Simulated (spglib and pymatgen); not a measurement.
## Dy₂GaCo₂ in Immm

Space group Immm (No. 71); a = 4.0952 Å, b = 5.3284 Å, c = 8.2913 Å, α = β = γ = 90.00°

| atom | site | symmetry | x | y | z |
|---|---|---|---|---|---|
| Dy | 4i | mm2 | 0.0000 | 0.0000 | 0.2060 |
| Ga | 2d | mmm | 0.0000 | 0.5000 | 0.0000 |
| Co | 4h | m2m | 0.5000 | 0.2137 | 0.0000 |

Task: Expand the sites to the full conventional cell.

Result: 10 atoms, in fractional coordinates:

```csv
atom,x,y,z
Dy,0.0000,0.0000,0.2060
Dy,0.0000,0.0000,0.7940
Dy,0.5000,0.5000,0.2940
Dy,0.5000,0.5000,0.7060
Ga,0.0000,0.5000,0.0000
Ga,0.5000,0.0000,0.5000
Co,0.0000,0.2863,0.5000
Co,0.0000,0.7137,0.5000
Co,0.5000,0.2137,0.0000
Co,0.5000,0.7863,0.0000
```

Coordinates from mp-1206476 of the Materials Project (computed, not measured). Analysis: spglib and pymatgen, 0.01 Å.
